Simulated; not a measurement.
Subject: the energy of the reaction between neutral defects in Al2O3 (corundum, R-3c). Reaction: cell B + Al (fcc) → cell A. The sign is products less reactants.

Cell A: a supercell of 80 sites of Al2O3 (corundum, R-3c) with Ca off the lattice sites (6 O at 2.20 Å and 2 Al at 2.33 Å); spin state with PBE: run without spin, k-point mesh 3×3×3.
```yaml
crystal:
  lattice:
    - [10.36226, -0.00087, -0.00059]
    - [5.89985, 8.51870, -0.00059]
    - [5.89985, 3.09025, 7.93843]
  atoms:
    - { symbol: Al, position: [0.08965, 0.08840, 0.08843] }
    - { symbol: Al, position: [0.42711, 0.42592, 0.42581] }
    - { symbol: Al, position: [0.18410, 0.18295, 0.18286] }
    - { symbol: Al, position: [0.32505, 0.32389, 0.32377] }
    - { symbol: O, position: [0.46473, 0.28184, 0.12790] }
    - { symbol: O, position: [0.02820, 0.22263, 0.37678] }
    - { symbol: O, position: [0.12915, 0.46360, 0.28174] }
    - { symbol: O, position: [0.37801, 0.02702, 0.22255] }
    - { symbol: O, position: [0.28301, 0.12801, 0.46346] }
    - { symbol: O, position: [0.22381, 0.37684, 0.02694] }
    - { symbol: Al, position: [0.07818, 0.07335, 0.57285] }
    - { symbol: Al, position: [0.42700, 0.42607, 0.92548] }
    - { symbol: Al, position: [0.18523, 0.17908, 0.66420] }
    - { symbol: Al, position: [0.32591, 0.32579, 0.82192] }
    - { symbol: O, position: [0.47216, 0.27875, 0.62469] }
    - { symbol: O, position: [0.02921, 0.24619, 0.84800] }
    - { symbol: O, position: [0.12695, 0.47201, 0.77598] }
    - { symbol: O, position: [0.37762, 0.02905, 0.72281] }
    - { symbol: O, position: [0.28766, 0.12381, 0.97395] }
    - { symbol: O, position: [0.22390, 0.37841, 0.52320] }
    - { symbol: Al, position: [0.07455, 0.57287, 0.07694] }
    - { symbol: Al, position: [0.42722, 0.92558, 0.42574] }
    - { symbol: Al, position: [0.18028, 0.66431, 0.18390] }
    - { symbol: Al, position: [0.32695, 0.82201, 0.32464] }
    - { symbol: O, position: [0.47319, 0.77607, 0.12568] }
    - { symbol: O, position: [0.03020, 0.72293, 0.37630] }
    - { symbol: O, position: [0.12497, 0.97402, 0.28642] }
    - { symbol: O, position: [0.37959, 0.52332, 0.22260] }
    - { symbol: O, position: [0.27993, 0.62478, 0.47087] }
    - { symbol: O, position: [0.24731, 0.84817, 0.02795] }
    - { symbol: Al, position: [0.07480, 0.57340, 0.57306] }
    - { symbol: Al, position: [0.42752, 0.92220, 0.92575] }
    - { symbol: Al, position: [0.17837, 0.67450, 0.67334] }
    - { symbol: Al, position: [0.33610, 0.81518, 0.82005] }
    - { symbol: O, position: [0.47708, 0.77649, 0.62072] }
    - { symbol: O, position: [0.02639, 0.71279, 0.87533] }
    - { symbol: O, position: [0.15220, 0.97115, 0.75306] }
    - { symbol: O, position: [0.37560, 0.52825, 0.72038] }
    - { symbol: O, position: [0.27748, 0.62280, 0.97008] }
    - { symbol: O, position: [0.22433, 0.87345, 0.52713] }
    - { symbol: Al, position: [0.57405, 0.07705, 0.07328] }
    - { symbol: Al, position: [0.92676, 0.42581, 0.42597] }
    - { symbol: Al, position: [0.66547, 0.18404, 0.17898] }
    - { symbol: Al, position: [0.82320, 0.32471, 0.32570] }
    - { symbol: O, position: [0.97522, 0.28645, 0.12374] }
    - { symbol: O, position: [0.52451, 0.22273, 0.37829] }
    - { symbol: O, position: [0.62598, 0.47097, 0.27866] }
    - { symbol: O, position: [0.84936, 0.02806, 0.24600] }
    - { symbol: O, position: [0.77726, 0.12576, 0.47194] }
    - { symbol: O, position: [0.72411, 0.37642, 0.02894] }
    - { symbol: Al, position: [0.57435, 0.07366, 0.57330] }
    - { symbol: Al, position: [0.92705, 0.42630, 0.92210] }
    - { symbol: Al, position: [0.67463, 0.17719, 0.67440] }
    - { symbol: Al, position: [0.82132, 0.33494, 0.81506] }
    - { symbol: O, position: [0.97135, 0.27629, 0.62270] }
    - { symbol: O, position: [0.52839, 0.22316, 0.87335] }
    - { symbol: O, position: [0.62200, 0.47591, 0.77640] }
    - { symbol: O, position: [0.87658, 0.02516, 0.71273] }
    - { symbol: O, position: [0.75429, 0.15102, 0.97109] }
    - { symbol: O, position: [0.72165, 0.37443, 0.52816] }
    - { symbol: Al, position: [0.57459, 0.57316, 0.07352] }
    - { symbol: Al, position: [0.92334, 0.92584, 0.42624] }
    - { symbol: Al, position: [0.67567, 0.67342, 0.17711] }
    - { symbol: Al, position: [0.81635, 0.82015, 0.33479] }
    - { symbol: O, position: [0.97231, 0.75318, 0.15083] }
    - { symbol: O, position: [0.52941, 0.72045, 0.37435] }
    - { symbol: O, position: [0.62394, 0.97019, 0.27622] }
    - { symbol: O, position: [0.87463, 0.52718, 0.22306] }
    - { symbol: O, position: [0.77768, 0.62083, 0.47578] }
    - { symbol: O, position: [0.71393, 0.87540, 0.02513] }
    - { symbol: Al, position: [0.57447, 0.57330, 0.57320] }
    - { symbol: Al, position: [0.91193, 0.91076, 0.91077] }
    - { symbol: Al, position: [0.67652, 0.67536, 0.67523] }
    - { symbol: Al, position: [0.81749, 0.81629, 0.81619] }
    - { symbol: O, position: [0.97338, 0.77659, 0.62228] }
    - { symbol: O, position: [0.53683, 0.71740, 0.87112] }
    - { symbol: O, position: [0.62357, 0.97218, 0.77649] }
    - { symbol: O, position: [0.87239, 0.53571, 0.71726] }
    - { symbol: O, position: [0.77779, 0.62238, 0.97208] }
    - { symbol: O, position: [0.71855, 0.87124, 0.53556] }
    - { symbol: Ca, position: [0.00081, 0.99969, 0.99949] }
```

Cell B: a supercell of 80 sites of Al2O3 (corundum, R-3c) with Ca on an Al site (6 O at 2.09–2.29 Å); partly filled levels (a metallic host or states in the gap) with PBE; an odd number of electrons; spin state with PBE: net moment 1.0 μB a cell, k-point mesh 3×3×3.
```xyz
80
Lattice="10.3623 -0.0009 -0.0006 5.8998 8.5187 -0.0006 5.8998 3.0902 7.9384" Properties=species:S:1:pos:R:3 pbc="T T T"
Al     1.6425     0.8607     0.5900
Ca     9.6605     5.0603     3.4617
Al     3.9066     2.0466     1.4009
Al     7.2332     3.7890     2.5923
O      7.2771     2.7457     1.0094
O      3.8187     3.0582     2.9742
O      5.7345     4.8806     2.1945
O      5.3635     0.9305     1.7728
O      6.4006     2.5425     3.7539
O      4.6882     3.2774     0.2260
Al     4.5985     2.4310     4.5633
Al    12.4164     6.4763     7.3707
Al     6.8466     3.5945     5.3707
Al    10.1368     5.3065     6.6124
O     10.2707     4.1294     5.2360
O      6.7657     4.5927     6.9485
O      8.6762     6.4160     6.1624
O      8.2974     2.4570     5.7457
O      9.3633     4.0526     7.7566
O      7.5068     4.8545     4.2131
Al     4.6166     5.1205     0.5796
Al    12.3937     9.2325     3.4031
Al     6.8532     6.3029     1.3913
Al    10.1340     8.0876     2.5527
O     10.2144     7.0034     1.0084
O      6.7442     7.3201     2.9702
O      8.6629     9.1822     2.2104
O      8.2649     5.1608     1.6485
O      9.2428     7.0880     3.7793
O      7.6277     7.5428     0.2272
Al     7.5016     6.6803     4.5568
Al    15.3353    10.7419     7.3675
Al     9.8079     7.8879     5.3690
Al    13.0738     9.5678     6.5371
O     13.1618     8.5530     4.9597
O      9.7199     8.8614     6.9437
O     11.6228    10.6999     6.1864
O     11.2336     6.6971     5.7004
O     12.2778     8.3196     7.6769
O     10.6103     9.1381     4.2127
Al     6.8377     0.8579     0.6117
Al    14.6466     4.9590     3.3628
Al     9.0834     2.0371     1.4031
Al    12.4186     3.7292     2.5478
O     12.4807     2.7453     0.9643
O      8.9483     2.9337     2.9972
O     11.0895     4.8129     1.9505
O     10.5436     0.9271     1.7608
O     11.5731     2.5381     3.7450
O      9.8575     3.2657     0.2070
Al     9.7532     2.3698     4.5739
Al    17.5784     6.4789     7.3389
Al    12.0489     3.5853     5.4045
Al    15.3044     5.3031     6.5460
O     15.3519     4.3019     4.9694
O     11.9929     4.6002     6.9890
O     13.8435     6.4221     6.1727
O     13.4953     2.4762     5.7403
O     14.5471     4.0625     7.7283
O     12.7594     4.8274     4.1746
Al     9.7629     5.1023     0.5509
Al    17.5624     9.2188     3.3768
Al    12.0688     6.2976     1.3822
Al    15.3094     8.0131     2.5688
O     15.4138     7.0195     0.9837
O     11.9017     7.2777     2.9859
O     13.8301     9.0956     2.2078
O     13.5534     5.2011     1.7530
O     14.5253     6.7790     3.7470
O     12.8189     7.5376     0.2268
Al    12.7190     6.6624     4.5570
Al    20.5385    10.7581     7.3576
Al    14.9736     7.8433     5.3646
Al    18.2822     9.5763     6.5495
O     18.2856     8.6067     4.9858
O     14.8807     8.8490     6.9331
O     16.7971    10.6091     6.2133
O     16.4222     6.7269     5.7326
O     17.4870     8.3205     7.6339
O     15.7474     9.0694     4.1907
```

Reference: Al (fcc, Fm-3m), 1 atom in the cell, k-point mesh 26×26×26 on the run's own vectors. Conventional cell: a = b = c = 4.042 Å, α = β = γ = 90.00°.

Plane-wave PAW calculations with the program, its default PAW set, cutoff 420 eV, 500 eV for r2SCAN. The structures are at rest with PBE, within the held lattices; other levels are single points on them. Neutral cells; Fermi-Dirac smearing of at most 0.10 eV in the solids, energies taken to zero width. The lattices are those relaxed with PBE, so at other levels the solids can be strained, which adds to the spread. Larger cells are relaxed from a start prepared with the learned potential CHGNet, on a coarser mesh till forces fall under 0.03 eV/Å, which some starts already meet. A dispersion term (D3(BJ), or D4 for r2SCAN) was computed beside these levels and is taken off wherever the name lacks it. The PAW files were made for PBE and serve at the other functionals too. Space groups of crystals are read within 0.01 Å. Nuclei at rest; no vibrational terms. Cells are local rest points, mostly with their start's symmetry. Spin states are those reached from the starting moments, not proven ground states. No correction for cell size. Cell A has symmetry R-3 within 0.02 Å and got no random move, so less symmetric positions, which may lie lower, weren't tried.

Problem. What is the computed value (r2SCAN)?

Solution. 5.75 eV, for cell B + Al (fcc) → cell A.

Problem. What do the other levels give, and how wide is the spread?

Solution. 
```csv
Functional,value (eV),less r2SCAN
PBE,5.84,0.09
```

The levels shown span 0.09 eV, from r2SCAN (5.75) to PBE (5.84).
